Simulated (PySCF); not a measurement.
Gas-phase reaction: HCN + 2 H → CH2NH

Method: PySCF energies plus ideal-gas RRHO corrections (1 bar). † marks an energy on the PBE0/def2-TZVP geometry and frequencies; other levels use their own. CCSD(T) freezes the core. 6-31G* has spherical d functions here. Open shells (unrestricted): H (multiplicity 2); the rest are closed-shell singlets. B3LYP is the form with VWN-RPA correlation. CH2NH: computed as isolated molecules; such fragments, hydroxides, amides, oligomers or adducts are transient or little studied in the gas. CCSD(T) isn't extrapolated to the basis-set limit.

```
level              ΔH°(298 K), kJ
-----------------  --------------
B3LYP/6-31G*                 -486
CCSD(T)/def2-SVP†               ?
HF/6-31G*                    -357
PBE0/def2-QZVP†                 ?
PBE0/def2-SVP†               -484
```

Task: What belongs in the gaps?

Result: 
- CCSD(T)/def2-SVP†, ΔH°(298 K), kJ: -449
- PBE0/def2-QZVP†, ΔH°(298 K), kJ: -485
